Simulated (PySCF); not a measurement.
Gas-phase reaction: 2 ZnCl2 + C4H10 (isobutane) = 2 ZnCH3 + 2 CH2Cl2

Method: PySCF energies plus ideal-gas RRHO corrections (1 bar). † marks an energy on the PBE0/def2-TZVP geometry and frequencies; other levels use their own. 6-31G* has spherical d functions here. Open shells (unrestricted): ZnCH3 (multiplicity 2); the rest are closed-shell singlets. B3LYP is the form with VWN-RPA correlation. Zn: all electrons, no relativistic terms. ZnCH3: computed as isolated molecules; such fragments, hydroxides, amides, oligomers or adducts are transient or little studied in the gas. The harmonic model lacks anharmonicity and excited electronic states, which grow with temperature; levels with a mode under 35 cm⁻¹ are left out. Internal rotation in C4H10 (isobutane) is treated as a harmonic vibration of one conformer, which makes the entropy rough. Soft modes under 120 cm⁻¹ make the harmonic entropy rough for ZnCl2.

ΔH° and ΔS° at 298 K: B3LYP/def2-TZVP† 846 kJ, 203 J/K; HF/6-31G* 924 kJ, 194 J/K; M06-2X/def2-TZVP† 893 kJ, 203 J/K.

**Question.** With the heat capacities included, give log10 K (1 bar) at 800, 1200, 1600, 1800, 2500 K from B3LYP/def2-TZVP†, HF/6-31G*, M06-2X/def2-TZVP†.

**Answer.** 
```json
[
 {"T (K)": "800", "B3LYP/def2-TZVP†": "-44.8", "HF/6-31G*": "-50.4", "M06-2X/def2-TZVP†": "-47.9"},
 {"T (K)": "1200", "B3LYP/def2-TZVP†": "-26.5", "HF/6-31G*": "-30.5", "M06-2X/def2-TZVP†": "-28.6"},
 {"T (K)": "1600", "B3LYP/def2-TZVP†": "-17.5", "HF/6-31G*": "-20.6", "M06-2X/def2-TZVP†": "-19.1"},
 {"T (K)": "1800", "B3LYP/def2-TZVP†": "-14.5", "HF/6-31G*": "-17.3", "M06-2X/def2-TZVP†": "-15.9"},
 {"T (K)": "2500", "B3LYP/def2-TZVP†": "-7.9", "HF/6-31G*": "-10.1", "M06-2X/def2-TZVP†": "-8.9"}
]
```
